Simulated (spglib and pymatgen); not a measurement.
**CsEuCl3 structure problem**

Space group Pnma (No. 62); a = 7.964 Å, b = 11.211 Å, c = 7.848 Å, α = β = γ = 90.00°

| atom | site | symmetry | x | y | z |
|---|---|---|---|---|---|
| Cs | 4c | .m. | 0.4559 | 0.2500 | 0.0102 |
| Eu | 4a | -1 | 0.0000 | 0.0000 | 0.0000 |
| Cl | 8d | 1 | 0.2121 | 0.0331 | 0.2889 |
| Cl | 4c | .m. | 0.0103 | 0.2500 | 0.9373 |

Question: With the formal charges Cs +1, Eu +2, Cl -1, give the electrostatic site potentials and the Ewald energy per formula unit.

Answer: Ewald energy -31.58 eV per CsEuCl3 (-3047 kJ/mol). Potentials: Cs (4c) -7.23 V, Eu (4a) -15.52 V, Cl (8d) 8.29 V, Cl (4c) 8.32 V (zero of potential: the cell average). This is the point-charge term alone, without repulsion, polarisation or covalency.

The structure is the DFT-relaxed one (GGA, GGA+U or r2SCAN) of Materials Project entry mp-1213256. Analysis: spglib and pymatgen, 0.01 Å.
